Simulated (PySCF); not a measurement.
GeH8N2Si, SMILES N[SiH2][NH][GeH3]. Atoms are numbered in the order given.

```xyz
12

Si     1.6722     0.2655    -0.3582
N      2.8011     0.4608     0.9378
N      0.2413    -0.5126     0.2403
Ge    -1.5317    -0.1374    -0.1109
H      2.4429    -0.5074    -1.3812
H      1.1591     1.5113    -1.0097
H      2.5809     1.0247     1.7528
H      3.7990     0.4441     0.7539
H      0.3941    -1.3555     0.7913
H     -2.3441    -0.3645     1.1836
H     -2.1139    -1.0443    -1.2222
H     -1.6105     1.3348    -0.5522
```
Charge 0, spin multiplicity 1.

Coordinates come from a B3LYP-D3(BJ)/def2-SVP optimisation. The structure was generated by enumeration, and PubChem lists no compound with its InChIKey, so it may never have been made. One conformer was computed; it need not be the lowest.

These are B3LYP-D3(BJ)/def2-SVP run with PySCF 2.14.0 values and carry that method's errors.

Frequencies are harmonic and unscaled.

Computed vibrational spectrum:
```tsv
mode	ν (cm⁻¹)	IR (km/mol)	Raman (Å⁴/amu)	depolarisation	moving atoms (share of kinetic energy)
1	49	0.1	0.3	0.75	H 84 %, N 12 %
2	57	1.2	0.1	0.74	N 60 %, H 26 %
3	170	2.1	1.2	0.51	N 37 %, H 28 %, Si 27 %, Ge 9 %
4	197	5.5	2.1	0.67	H 44 %, N 31 %, Si 13 %, Ge 12 %
5	293	53.0	1.9	0.49	H 72 %, N 12 %, Ge 8 %
6	358	141.3	1.1	0.75	H 77 %, N 19 %
7	424	81.0	2.8	0.73	H 83 %, N 15 %
8	539	5.5	14.9	0.32	H 51 %, N 22 %, Si 18 %, Ge 10 %
9	592	9.6	2.6	0.67	H 90 %
10	636	54.0	12.5	0.74	H 89 %
11	674	45.7	17.1	0.29	H 71 %, N 22 %
12	769	92.2	11.5	0.70	H 64 %, N 24 %, Si 10 %
13	830	103.1	16.7	0.49	H 51 %, N 37 %, Si 8 %
14	845	244.6	10.8	0.74	H 71 %, N 17 %, Si 11 %
15	868	110.1	19.3	0.71	H 88 %
16	876	119.0	6.2	0.74	H 63 %, N 21 %, Si 16 %
17	897	72.8	29.9	0.73	H 95 %
18	939	21.1	10.2	0.74	H 59 %, N 36 %
19	968	226.7	7.8	0.70	H 76 %, Si 17 %
20	987	102.7	14.2	0.67	H 95 %
21	1189	174.2	1.2	0.61	H 71 %, N 26 %
22	1536	51.0	5.6	0.75	H 89 %, N 11 %
23	2097	163.0	153.2	0.44	H 99 %
24	2118	139.3	210.7	0.13	H 99 %
25	2150	50.6	71.9	0.27	H 99 %
26	2181	231.5	83.5	0.72	H 96 %
27	2197	138.9	199.5	0.07	H 98 %
28	3569	24.7	105.6	0.13	H 93 %
29	3570	19.8	156.6	0.17	H 96 %
30	3667	21.7	107.5	0.71	H 91 %, N 9 %
```
